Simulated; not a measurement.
**SiRh$_{2}$: a form to analyse**

```cif
data_Rh4Si2
_chemical_formula_sum 'Rh4 Si2'
_space_group_name_H-M_alt 'P4/nmm :1'
_space_group_IT_number 129
_space_group_name_Hall 'P 4ab 2ab -1ab'
_cell_length_a 3.76307
_cell_length_b 3.76307
_cell_length_c 5.88973
_cell_angle_alpha 90.000
_cell_angle_beta 90.000
_cell_angle_gamma 90.000
loop_
_space_group_symop_operation_xyz
  'x, y, z'
  '-y+1/2, x+1/2, z'
  '-x, -y, z'
  'y+1/2, -x+1/2, z'
  'x+1/2, -y+1/2, -z'
  '-y, -x, -z'
  '-x+1/2, y+1/2, -z'
  'y, x, -z'
  '-x+1/2, -y+1/2, -z'
  'y, -x, -z'
  'x+1/2, y+1/2, -z'
  '-y, x, -z'
  '-x, y, z'
  'y+1/2, x+1/2, z'
  'x, -y, z'
  '-y+1/2, -x+1/2, z'
loop_
_atom_site_label
_atom_site_type_symbol
_atom_site_symmetry_multiplicity
_atom_site_Wyckoff_symbol
_atom_site_fract_x
_atom_site_fract_y
_atom_site_fract_z
_atom_site_occupancy
Rh1 Rh 2 a 0.00000 0.00000 0.00000 1
Rh2 Rh 2 c 0.50000 0.00000 0.36303 1
Si1 Si 2 c 0.00000 0.50000 0.25268 1
```

**Question.** Which lines does a powder of this crystal give with Cu Kα radiation (λ = 1.54184 Å)?

**Answer.** Simulated powder pattern, Cu Kα, λ = 1.54184 Å (kinematic, ideal powder, no thermal factors, no anomalous dispersion; the 30 strongest lines at most, above 1 %, up to 2θ = 90°):

| 2θ (°) | d (Å) | I/Imax (%) | hkl |
|---|---|---|---|
| 15.04 | 5.890 | 10 | (001) |
| 28.14 | 3.171 | 18 | (101) |
| 30.35 | 2.945 | 5.3 | (002) |
| 33.68 | 2.661 | 1.7 | (110) |
| 37.07 | 2.425 | 100 | (111) |
| 38.83 | 2.319 | 31 | (102) |
| 45.97 | 1.974 | 39 | (112) |
| 46.24 | 1.963 | 16 | (003) |
| 48.38 | 1.882 | 42 | (200) |
| 50.95 | 1.792 | 1.7 | (201) |
| 52.58 | 1.741 | 8.1 | (103) |
| 56.90 | 1.618 | 4.8 | (211) |
| 58.18 | 1.586 | 3.1 | (202) |
| 63.69 | 1.461 | 13 | (212) |
| 69.15 | 1.358 | 19 | (203) |
| 70.82 | 1.330 | 13 | (220) |
| 73.51 | 1.288 | 13 | (114) |
| 74.22 | 1.278 | 5.7 | (213) |
| 78.96 | 1.212 | 1.2 | (222) |
| 81.76 | 1.178 | 1.6 | (005) |
| 82.74 | 1.166 | 18 | (311) |
| 83.83 | 1.154 | 3.1 | (302) |
| 86.59 | 1.124 | 4.3 | (105) |
| 88.65 | 1.103 | 12 | (312) |
| 88.85 | 1.101 | 9.9 | (223) |

The structure was relaxed: r2SCAN, not spin-polarised, no dispersion term. These elements were put into this structure type; it need not be a real phase. Analysis: spglib and pymatgen, 0.01 Å.
